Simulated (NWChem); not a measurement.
Molecule: CH₅FOSi₂; SMILES [Si@H]1(F)C[SiH2]O1

```xyz
10

F     -0.0879    -2.0597    -0.6198
Si     0.0050    -0.8530     0.4559
C      1.3655     0.3866     0.0645
Si    -0.1009     1.5524    -0.2473
O     -1.1829     0.2988     0.1685
H     -0.0944    -1.4773     1.7959
H      2.0255     0.6624     0.9008
H      1.9803     0.1331    -0.8125
H     -0.2926     2.0136    -1.6507
H     -0.2151     2.7051     0.6898
```
Atoms are numbered in this order, from 1.

All runs: NWChem. Structure relaxed at the PBE0/def2-SVP level. Level TPSS/def2-TZVP: single points from the atomic guess with DIIS by default; each run changes one setting, and all converged runs end within 0.3 mHa of each other.

Q: Which setting needs the most SCF iterations, or fails (no DIIS, 40 % damping; DIIS on 20 Fock matrices; no level shifting; DIIS on 3 Fock matrices; occupation smearing of 0.005 Ha; defaults)?

A: no DIIS, 40 % damping, which doesn't converge.
| setting | SCF iterations |
|---|---|
| defaults | 10 |
| DIIS on 3 Fock matrices | 9 |
| occupation smearing of 0.005 Ha | 10 |
| DIIS on 20 Fock matrices | 9 |
| no level shifting | 10 |
| no DIIS, 40 % damping | not converged in 200 |
